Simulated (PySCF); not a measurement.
Gas-phase reaction: 2 SiH + 3 H ⇌ Si2H5

Computed with PySCF (xtb for GFN2) and rigid-rotor harmonic-oscillator thermochemistry at 1 bar. † marks an energy on the PBE0/def2-TZVP geometry and frequencies; other levels use their own. MP2 and CCSD(T) freeze the core. Open shells (unrestricted): SiH (multiplicity 2, electronic degeneracy 4), H (multiplicity 2), Si2H5 (multiplicity 2). GFN2 has no spin-polarisation term. Spin-orbit splitting is ignored; it lowers the true energy and changes the entropy of SiH. Si2H5: computed as isolated molecules; such fragments, hydroxides, amides, oligomers or adducts are transient or little studied in the gas. MP2 isn't extrapolated to the basis-set limit; its ΔH°(298 K) is -1098.7 kJ in def2-SVP and -1147.9 kJ in def2-TZVPP. CCSD(T) isn't extrapolated to the basis-set limit; its ΔH°(298 K) is -1103.5 kJ in def2-SVP and -1149.1 kJ in def2-TZVPP. The harmonic model lacks anharmonicity and excited electronic states, which grow with temperature; levels with a mode under 35 cm⁻¹ are left out. Internal rotation in Si2H5 is treated as a harmonic vibration of one conformer, which makes the entropy rough.

| level | ΔE electronic, kJ | ΔH°(298 K), kJ | ΔS°(298 K), J/K | ΔG°(1800 K), kJ |
|---|---|---|---|---|
| BLYP/def2-TZVP† | -1180 | -1121 | -449 | -281 |
| CCSD(T)/def2-SVP† | -1162 | -1103 | -449 | -263 |
| GFN2-xTB | -1392 | -1334 | -444 | -505 |
| MP2/def2-SVP† | -1157 | -1099 | -449 | -259 |
| MP2/def2-TZVPP† | -1207 | -1148 | -449 | -308 |
| PBE/def2-SVP | -1207 | -1150 | -447 | -315 |
ΔH° is lowest at GFN2-xTB and highest at MP2/def2-SVP†. No reference value is set beside these.
